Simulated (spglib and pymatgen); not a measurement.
Space group R-3m, hexagonal axes (No. 166); a = b = 5.3064 Å, c = 12.7424 Å, α = β = 90.00°, γ = 120.00°

```
atom  site  symmetry       x       y       z
----  ----  --------  ------  ------  ------
Zr      6c        3m  0.0000  0.0000  0.3755
Al      9d      .2/m  0.5000  0.5000  0.5000
Zn      3a       -3m  0.0000  0.0000  0.0000
```

Problem. What layers does a cut along (110) meet, and what is the surface unit cell?

Solution. Surface mesh 5.237 Å × 7.456 Å, angle 91.1°, area 39.04 Å². The stacking repeats (up to a lateral shift) every 2.653 Å. Layers (atoms within 0.1 Å grouped), per mesh:

| layer | height (Å) | atoms | gap to next (Å) |
|---|---|---|---|
| 1 | 0.00 | Al Zn Zr2 | 1.33 |
| 2 | 1.33 | Al2 | 1.33 |

Coordinates from mp-1215442 of the Materials Project (computed, not measured). (spglib and pymatgen; tolerance 0.01 Å.)
